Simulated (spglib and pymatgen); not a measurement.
```cif
data_Ir8Sm20
_chemical_formula_sum 'Sm20 Ir8'
_space_group_name_H-M_alt 'C2/c'
_space_group_IT_number 15
_space_group_name_Hall '-C 2yc'
_cell_length_a 16.28535
_cell_length_b 6.64324
_cell_length_c 7.22195
_cell_angle_alpha 90.000
_cell_angle_beta 96.544
_cell_angle_gamma 90.000
loop_
_atom_site_label
_atom_site_type_symbol
_atom_site_symmetry_multiplicity
_atom_site_Wyckoff_symbol
_atom_site_fract_x
_atom_site_fract_y
_atom_site_fract_z
_atom_site_occupancy
Sm1 Sm 8 f 0.40762 0.38466 0.08248 1
Sm2 Sm 8 f 0.21834 0.43344 0.31806 1
Sm3 Sm 4 e 0.00000 0.43294 0.25000 1
Ir1 Ir 8 f 0.11097 0.71448 0.07251 1
```

Q: How many optical modes are there at Γ, of which symmetry, and which show in IR and Raman spectra?

A: Point group 2/m, 14 atoms in the primitive cell, 42 modes. Γ = 10Ag + 11Bg + 10Au + 11Bu. Acoustic: Au + 2Bu. IR active: 9Au + 9Bu. Raman active: 10Ag + 11Bg. Silent: none. (Labels as in phonopy's character tables, standard setting.)

Coordinates from mp-1104500 of the Materials Project (computed, not measured). Worked out with spglib and pymatgen to 0.01 Å.
